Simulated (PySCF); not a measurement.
Gas-phase reaction: CH₃CHF₂ + CH₂FCF₃ = 2 CH₂CHF + 2 F₂

Computed with PySCF and rigid-rotor harmonic-oscillator thermochemistry at 1 bar. † marks an energy on the PBE0/def2-TZVP geometry and frequencies. CCSD(T) freezes the core. All species are closed-shell singlets. B3LYP is the form with VWN-RPA correlation. CCSD(T) isn't extrapolated to the basis-set limit; its ΔH°(298 K) is 1147.6 kJ in def2-SVP and 1130.1 kJ in def2-TZVPP. The harmonic model lacks anharmonicity and excited electronic states, which grow with temperature; levels with a mode under 35 cm⁻¹ are left out. Internal rotation in CH₃CHF₂, CH₂FCF₃ is treated as a harmonic vibration of one conformer, which makes the entropy rough.

ΔH° and ΔS° at 298 K: B3LYP/def2-TZVP† 1096 kJ, 311 J/K; BLYP/def2-TZVP† 1015 kJ, 311 J/K; CCSD(T)/def2-TZVPP† 1130 kJ, 311 J/K.

**Question.** With the heat capacities included, give log10 K (1 bar) at 500, 600, 1200, 1600, 2000 K from B3LYP/def2-TZVP†, BLYP/def2-TZVP†, CCSD(T)/def2-TZVPP†.

**Answer.** 
```tsv
T (K)	B3LYP/def2-TZVP†	BLYP/def2-TZVP†	CCSD(T)/def2-TZVPP†
500	-98.2	-89.8	-101.8
600	-79.1	-72.1	-82.1
1200	-31.5	-28.0	-33.0
1600	-19.7	-17.1	-20.9
2000	-12.7	-10.6	-13.6
```
